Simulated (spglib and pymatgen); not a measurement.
```cif
data_Pt8Rb2Si8
_chemical_formula_sum 'Rb2 Si8 Pt8'
_space_group_name_H-M_alt 'I4'
_space_group_IT_number 79
_space_group_name_Hall 'I 4'
_cell_length_a 8.48508
_cell_length_b 8.48508
_cell_length_c 4.60499
_cell_angle_alpha 90.000
_cell_angle_beta 90.000
_cell_angle_gamma 90.000
loop_
_atom_site_label
_atom_site_type_symbol
_atom_site_symmetry_multiplicity
_atom_site_Wyckoff_symbol
_atom_site_fract_x
_atom_site_fract_y
_atom_site_fract_z
_atom_site_occupancy
Rb1 Rb 2 a 0.00000 0.00000 0.70098 1
Si1 Si 8 c 0.38706 0.11451 0.49986 1
Pt1 Pt 8 c 0.17535 0.32858 0.49990 1
```

Question: Which lines does a powder of this crystal give with neutron radiation (λ = 1.5401 Å)?

Answer: Simulated powder pattern, neutron, λ = 1.5401 Å (kinematic, ideal powder, no thermal factors, coherent scattering alone; the 30 strongest lines at most, above 1 %, up to 2θ = 90°):

```tsv
2θ (°)	d (Å)	I/Imax (%)	hkl
14.75	6.000	21	(110)
20.92	4.243	15	(200)
21.94	4.047	8.2	(101)
29.75	3.000	19	(220)
30.49	2.928	63	(121)+(211)
33.36	2.683	76	(310)+(130)
39.08	2.302	35	(002)
41.98	2.150	29	(112)
42.57	2.121	12	(400)
43.12	2.096	35	(231)+(321)
44.73	2.024	30	(202)
45.29	2.000	28	(330)
48.39	1.879	100	(411)+(141)
52.30	1.747	25	(312)+(132)
59.15	1.560	36	(402)
61.33	1.510	64	(332)
61.78	1.500	9.7	(440)
62.20	1.491	17	(251)+(521)
63.90	1.455	15	(530)+(350)
65.52	1.423	17	(213)+(123)
65.98	1.414	17	(600)
70.45	1.335	17	(161)+(611)
73.59	1.286	16	(323)+(233)
74.41	1.273	36	(541)+(451)
77.49	1.230	50	(143)+(413)
79.44	1.205	12	(602)
83.26	1.159	29	(262)+(622)
83.96	1.151	15	(004)
85.93	1.130	79	(721)+(271)
88.91	1.099	11	(523)+(253)
```

The structure is the DFT-relaxed one (GGA, GGA+U or r2SCAN) of Materials Project entry mp-1219656. By spglib and pymatgen, symprec 0.01 Å.
